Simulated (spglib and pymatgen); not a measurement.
Pm$_{3}$Er in P6₃/mmc

Space group P6₃/mmc (No. 194); a = 7.422 Å, b = 7.422 Å, c = 5.741 Å, α = 90.00°, β = 90.00°, γ = 120.00°

```csv
atom,site,symmetry,x,y,z
Pm,6h,mm2,0.1673,0.3346,0.2500
Er,2d,-6m2,0.6667,0.3333,0.2500
```

Q: List all atoms of the conventional cell.

A: 8 atoms, in fractional coordinates:

```csv
atom,x,y,z
Pm,0.1673,0.3346,0.2500
Pm,0.1673,0.8327,0.2500
Pm,0.3346,0.1673,0.7500
Pm,0.6654,0.8327,0.2500
Pm,0.8327,0.1673,0.7500
Pm,0.8327,0.6654,0.7500
Er,0.3333,0.6667,0.7500
Er,0.6667,0.3333,0.2500
```

Structure: Materials Project mp-977053, relaxed with DFT. By spglib and pymatgen, symprec 0.01 Å.
